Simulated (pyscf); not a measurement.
Optimised with ωB97X-D3(BJ)/def2-SVP in PySCF.

**Question.** H₃Si–N(SiH₃)–SiH₃ + silane (SiH₄) → H₃Si–NH–SiH₃ + disilane (H₃Si–SiH₃)
Surface: singlet. Broken: N–Si, H–Si. Formed: H–N, Si–Si. Give ΔE‡ and ΔE from ωB97M-D3(BJ)/def2-TZVP, relative to the separated reactants.

**Answer.** ΔE‡ = 235.9 kJ/mol, ΔE = +60.4 kJ/mol. Zero-point energy shifts the barrier by +1.8 kJ/mol. It is a four-centre exchange, with an imaginary mode of 366i cm⁻¹. On the product side the descent ends in a complex, 20.5 kJ/mol under the separated species and 193.9 kJ/mol under the saddle at ωB97X-D3(BJ)/def2-TZVP. At the saddle there is also a short Si–Si contact that neither side keeps. This is the saddle that the search found; another between the same sides may lie lower.
